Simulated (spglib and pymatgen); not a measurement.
Space group C2/c (No. 15); a = 18.9201 Å, b = 6.7972 Å, c = 6.6222 Å, α = γ = 90.00°, β = 93.92°

| atom | site | symmetry | x | y | z |
|---|---|---|---|---|---|
| Na | 8f | 1 | 0.2984 | 0.1005 | 0.2995 |
| Sr | 4e | 2 | 0.0000 | 0.2254 | 0.7500 |
| Sn | 8f | 1 | 0.0784 | 0.2909 | 0.2718 |
| Sn | 8f | 1 | 0.1535 | 0.0174 | 0.0152 |

**Question.** How many optical modes are there at Γ, of which symmetry, and which show in IR and Raman spectra?

**Answer.** Point group 2/m, 14 atoms in the primitive cell, 42 modes. Γ = 10Ag + 11Bg + 10Au + 11Bu. Acoustic: Au + 2Bu. IR active: 9Au + 9Bu. Raman active: 10Ag + 11Bg. Silent: none. (Labels as in phonopy's character tables, standard setting.)

Coordinates from mp-1104604 of the Materials Project (computed, not measured). Worked out with spglib and pymatgen to 0.01 Å.
